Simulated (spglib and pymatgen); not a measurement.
Space group P4/mbm (No. 127); a = b = 7.1380 Å, c = 4.0450 Å, α = β = γ = 90.00°

| atom | site | symmetry | x | y | z |
|---|---|---|---|---|---|
| Gd | 4g | m.2m | 0.1830 | 0.3170 | 0.0000 |
| B | 4e | 4.. | 0.0000 | 0.0000 | 0.2034 |
| B | 8j | m.. | 0.1754 | 0.0385 | 0.5000 |
| B | 4h | m.2m | 0.4125 | 0.0875 | 0.5000 |

Do the factor-group analysis of the Γ-point phonons.

Point group 4/mmm, 20 atoms in the primitive cell, 60 modes. Γ = 5A1g + 5A2g + 4B1g + 4B2g + 6Eg + 2A1u + 4A2u + 3B1u + B2u + 10Eu. Acoustic: A2u + Eu. IR active: 3A2u + 9Eu. Raman active: 5A1g + 4B1g + 4B2g + 6Eg. Silent: 5A2g + 2A1u + 3B1u + B2u. (Labels as in phonopy's character tables, standard setting.)

Structure: Materials Project mp-1105563, relaxed with DFT. (spglib and pymatgen; tolerance 0.01 Å.)
